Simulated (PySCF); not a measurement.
Gas-phase reaction: 2 Ge3H8 + GeH3Cl ⇌ GeHCl + 6 GeH3

Computed with PySCF and rigid-rotor harmonic-oscillator thermochemistry at 1 bar. † marks an energy on the PBE0/def2-TZVP geometry and frequencies; other levels use their own. 6-31G* has spherical d functions here. Open shells (unrestricted): GeH3 (multiplicity 2); the rest are closed-shell singlets. Ge: all electrons, no relativistic terms. GeHCl, GeH3: computed as isolated molecules; such fragments, hydroxides, amides, oligomers or adducts are transient or little studied in the gas.

```json
[
 {"level": "HF/6-31G*", "ΔH°(298 K), kJ": "747"},
 {"level": "M06-2X/def2-TZVP†", "ΔH°(298 K), kJ": "929"},
 {"level": "PBE/def2-SVP", "ΔH°(298 K), kJ": "986"},
 {"level": "r2SCAN/def2-TZVP†", "ΔH°(298 K), kJ": "(withheld)"},
 {"level": "ωB97M-V/def2-TZVP†", "ΔH°(298 K), kJ": "(withheld)"}
]
```

Problem. Some entries are withheld; supply them.

Solution. 
- r2SCAN/def2-TZVP†, ΔH°(298 K), kJ: 988
- ωB97M-V/def2-TZVP†, ΔH°(298 K), kJ: 1003
